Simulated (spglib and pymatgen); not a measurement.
## LuSbO₄ in P2₁/c

Space group P2₁/c (No. 14); a = 7.504 Å, b = 5.238 Å, c = 7.385 Å, α = 90.00°, β = 98.41°, γ = 90.00°

```json
[
 {"atom": "Lu", "site": "4e", "symmetry": "1", "x": "0.3550", "y": "0.7273", "z": "0.1174"},
 {"atom": "Sb", "site": "4e", "symmetry": "1", "x": "0.1644", "y": "0.2328", "z": "0.3095"},
 {"atom": "O", "site": "4e", "symmetry": "1", "x": "0.0701", "y": "0.9050", "z": "0.1896"},
 {"atom": "O", "site": "4e", "symmetry": "1", "x": "0.1728", "y": "0.3907", "z": "0.0635"},
 {"atom": "O", "site": "4e", "symmetry": "1", "x": "0.3914", "y": "0.0285", "z": "0.3228"},
 {"atom": "O", "site": "4e", "symmetry": "1", "x": "0.6808", "y": "0.0213", "z": "0.1140"}
]
```

### Question
Decompose the zone-centre vibrations into irreducible representations and say which are IR or Raman active.

### Answer
Point group 2/m, 24 atoms in the primitive cell, 72 modes. Γ = 18Ag + 18Bg + 18Au + 18Bu. Acoustic: Au + 2Bu. IR active: 17Au + 16Bu. Raman active: 18Ag + 18Bg. Silent: none. (Labels as in phonopy's character tables, standard setting.)

### Question
Can this crystal be polar, piezoelectric or chiral, and how many independent tensor components has it?

### Answer
- Point group: 2/m
- Centre of inversion: yes
- Chiral (Sohncke) group: no
- Spontaneous polarisation: forbidden
- Dielectric tensor: 4 independent; non-zero ε11, ε22, ε33, ε13
- Piezoelectric tensor: all zero
- Elastic tensor: 13 independent; non-zero C11, C12, C13, C15, C22, C23, C25, C33, C35, C44, C46, C55, C66

(Cartesian frame: b along y, a along x; Voigt indices.)

Structure: Materials Project mp-1237257, relaxed with DFT. Worked out with spglib and pymatgen to 0.01 Å.
